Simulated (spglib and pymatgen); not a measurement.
Sc₂CoSi₂: a form to analyse

```cif
data_Co4Sc8Si8
_chemical_formula_sum 'Sc8 Co4 Si8'
_space_group_name_H-M_alt 'C2/m'
_space_group_IT_number 12
_space_group_name_Hall '-C 2y'
_cell_length_a 9.85192
_cell_length_b 3.94242
_cell_length_c 9.42434
_cell_angle_alpha 90.000
_cell_angle_beta 118.889
_cell_angle_gamma 90.000
loop_
_atom_site_label
_atom_site_type_symbol
_atom_site_symmetry_multiplicity
_atom_site_Wyckoff_symbol
_atom_site_fract_x
_atom_site_fract_y
_atom_site_fract_z
_atom_site_occupancy
Sc1 Sc 4 i 0.18402 0.50000 0.10583 1
Sc2 Sc 4 i 0.00113 0.50000 0.32914 1
Co1 Co 4 i 0.22600 0.00000 0.37635 1
Si1 Si 4 i 0.01129 0.00000 0.87446 1
Si2 Si 4 i 0.14569 0.00000 0.56916 1
```

### Question
Which lines does a powder of this crystal give with neutron radiation (λ = 1.5401 Å)?

### Answer
Simulated powder pattern, neutron, λ = 1.5401 Å (kinematic, ideal powder, no thermal factors, coherent scattering alone; the 30 strongest lines at most, above 1 %, up to 2θ = 90°):

```json
[
 {"2θ (°)": "24.80", "I/Imax (%)": "34", "hkl": "(110)"},
 {"2θ (°)": "28.83", "I/Imax (%)": "31", "hkl": "(-2 0 3)"},
 {"2θ (°)": "29.04", "I/Imax (%)": "21", "hkl": "(111)"},
 {"2θ (°)": "35.79", "I/Imax (%)": "76", "hkl": "(-3 1 1)"},
 {"2θ (°)": "36.18", "I/Imax (%)": "30", "hkl": "(-3 1 2)"},
 {"2θ (°)": "36.30", "I/Imax (%)": "53", "hkl": "(112)"},
 {"2θ (°)": "36.48", "I/Imax (%)": "41", "hkl": "(-4 0 2)"},
 {"2θ (°)": "36.66", "I/Imax (%)": "31", "hkl": "(202)"},
 {"2θ (°)": "36.94", "I/Imax (%)": "100", "hkl": "(-1 1 3)"},
 {"2θ (°)": "39.79", "I/Imax (%)": "53", "hkl": "(-3 1 3)"},
 {"2θ (°)": "43.84", "I/Imax (%)": "31", "hkl": "(004)"},
 {"2θ (°)": "44.40", "I/Imax (%)": "58", "hkl": "(311)"},
 {"2θ (°)": "45.99", "I/Imax (%)": "68", "hkl": "(020)+(-3 1 4)"},
 {"2θ (°)": "58.32", "I/Imax (%)": "23", "hkl": "(510)"},
 {"2θ (°)": "60.07", "I/Imax (%)": "35", "hkl": "(-4 2 2)"},
 {"2θ (°)": "60.20", "I/Imax (%)": "27", "hkl": "(222)"},
 {"2θ (°)": "60.51", "I/Imax (%)": "24", "hkl": "(-5 1 5)"},
 {"2θ (°)": "61.41", "I/Imax (%)": "25", "hkl": "(313)"},
 {"2θ (°)": "63.71", "I/Imax (%)": "25", "hkl": "(-3 1 6)"},
 {"2θ (°)": "64.77", "I/Imax (%)": "22", "hkl": "(600)"},
 {"2θ (°)": "65.41", "I/Imax (%)": "32", "hkl": "(024)"},
 {"2θ (°)": "71.09", "I/Imax (%)": "56", "hkl": "(-7 1 3)"},
 {"2θ (°)": "78.42", "I/Imax (%)": "22", "hkl": "(-3 3 1)"},
 {"2θ (°)": "78.52", "I/Imax (%)": "27", "hkl": "(-4 2 6)"},
 {"2θ (°)": "79.11", "I/Imax (%)": "30", "hkl": "(-1 3 3)"},
 {"2θ (°)": "79.39", "I/Imax (%)": "27", "hkl": "(116)"},
 {"2θ (°)": "83.05", "I/Imax (%)": "33", "hkl": "(620)"},
 {"2θ (°)": "84.02", "I/Imax (%)": "23", "hkl": "(331)"},
 {"2θ (°)": "84.85", "I/Imax (%)": "24", "hkl": "(423)"},
 {"2θ (°)": "85.52", "I/Imax (%)": "29", "hkl": "(-7 1 7)"}
]
```

Coordinates from mp-9902 of the Materials Project (computed, not measured). Analysis: spglib and pymatgen, 0.01 Å.
